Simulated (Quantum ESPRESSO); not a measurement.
Field gradients of Cs3ScCl6 from the PAW reconstruction of the field gradient on a scalar-relativistic PBE ground state (a modified build of Quantum ESPRESSO, JTH datasets). The input of pw.x:

```
&CONTROL
  calculation = 'scf'
  prefix = 'x'
  pseudo_dir = './pseudo'
  outdir = './out'
  tprnfor = .true.
/
&SYSTEM
  ibrav = 0
  nat = 10
  ntyp = 3
  ecutwfc = 50
  ecutrho = 200
  occupations = 'fixed'
  nbnd = 44
/
&ELECTRONS
  conv_thr = 1e-11
/
ATOMIC_SPECIES
Cs 132.905 Cs.GGA_PBE-JTH.UPF
Sc 44.956 Sc.GGA_PBE-JTH.UPF
Cl 35.450 Cl.GGA_PBE-JTH.UPF
CELL_PARAMETERS angstrom
    0.000000000000     5.782425000000     5.782425000000
    5.782425000000     0.000000000000     5.782425000000
    5.782425000000     5.782425000000     0.000000000000
ATOMIC_POSITIONS crystal
Cs     0.750000000000     0.750000000000     0.750000000000
Cs     0.250000000000     0.250000000000     0.250000000000
Cs     0.500000000000     0.500000000000     0.500000000000
Sc     0.000000000000     0.000000000000     0.000000000000
Cl     0.783500000000     0.216500000000     0.216500000000
Cl     0.216500000000     0.783500000000     0.783500000000
Cl     0.216500000000     0.783500000000     0.216500000000
Cl     0.783500000000     0.216500000000     0.783500000000
Cl     0.216500000000     0.216500000000     0.783500000000
Cl     0.783500000000     0.783500000000     0.216500000000
K_POINTS automatic
4 4 4 0 0 0
```
The cell comes from the Materials Project (a computed structure). It is Cs3ScCl6 in Fm-3m; whether this form has been observed was not checked. Stability against distortions was not tested. The run has no spin polarisation.

Vzz is the sum of three terms, each taken along its main axis: the smooth valence density, the ions (nucleus and frozen core) with the augmentation charges of all other spheres, and the all-electron minus smooth density in the atom's own sphere. The split hangs on the datasets.  Cores are frozen. Against all-electron runs on small test molecules, this scheme's |Vzz| missed by −3 to −9 % on Cl.

| site | smooth valence density | ions and other spheres | own sphere | Vzz (a.u.) |
|---|---|---|---|---|
| Cl (atoms 5, 6, 7, 8, 9, 10) | -0.182 | 0.210 | (withheld) | (withheld) |

### Question
Fill in the missing entries.

### Answer

- Cl (atoms 5, 6, 7, 8, 9, 10), own sphere: 0.449
- Cl (atoms 5, 6, 7, 8, 9, 10), Vzz (a.u.): 0.477
